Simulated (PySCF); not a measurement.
Gas-phase reaction: GeHCl3 + 4 H → GeH3Cl + 2 HCl

Method: PySCF energies (xtb for GFN2) plus ideal-gas RRHO corrections (1 bar). † marks an energy on the PBE0/def2-TZVP geometry and frequencies; other levels use their own. CCSD(T) freezes the core. 6-31G* has spherical d functions here. Open shells (unrestricted): H (multiplicity 2); the rest are closed-shell singlets. GFN2 has no spin-polarisation term. Ge: all electrons, no relativistic terms. CCSD(T) isn't extrapolated to the basis-set limit.

```json
[
 {"level": "BLYP/def2-TZVP†", "ΔH°(298 K), kJ": "-760"},
 {"level": "CCSD(T)/def2-SVP†", "ΔH°(298 K), kJ": "-727"},
 {"level": "CCSD(T)/def2-TZVPP†", "ΔH°(298 K), kJ": "-755"},
 {"level": "GFN2-xTB", "ΔH°(298 K), kJ": "…"},
 {"level": "HF/6-31G*", "ΔH°(298 K), kJ": "-541"},
 {"level": "HF/def2-TZVP†", "ΔH°(298 K), kJ": "…"},
 {"level": "PBE/def2-SVP", "ΔH°(298 K), kJ": "-701"},
 {"level": "PBE0/def2-QZVP†", "ΔH°(298 K), kJ": "…"},
 {"level": "ωB97M-V/def2-TZVP†", "ΔH°(298 K), kJ": "…"},
 {"level": "ωB97X-V/def2-TZVP†", "ΔH°(298 K), kJ": "-738"}
]
```

Task: Some entries are withheld; supply them.

Result: 
- GFN2-xTB, ΔH°(298 K), kJ: -853
- HF/def2-TZVP†, ΔH°(298 K), kJ: -557
- PBE0/def2-QZVP†, ΔH°(298 K), kJ: -727
- ωB97M-V/def2-TZVP†, ΔH°(298 K), kJ: -742
